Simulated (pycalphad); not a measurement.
**Effect of Ta content in Ti-Ta**

Source of the numbers: pycalphad with the COST 507 light-alloy database (1999); pressure 1 atm. These are 1990s assessments: newer ones move some temperatures and phases. Amounts are mole fractions of atoms. Diffusion is slow at the low end, where real alloys seldom reach equilibrium.

```tsv
alloy	liquidus (°C)	first solid	solidus (°C)	phases at 727 °C
Ti-6.2Ta (at.%)	1745	bcc	1717	hcp 0.67, bcc 0.33
Ti-18.6Ta (at.%)	1885	bcc	1808	bcc 1.00
Ti-24.8Ta (at.%)	1953	bcc	1853	bcc 1.00
Ti-37.2Ta (at.%)	2093	bcc	1947	bcc 1.00
Ti-74.4Ta (at.%)	2609	bcc	2372	bcc 1.00
```
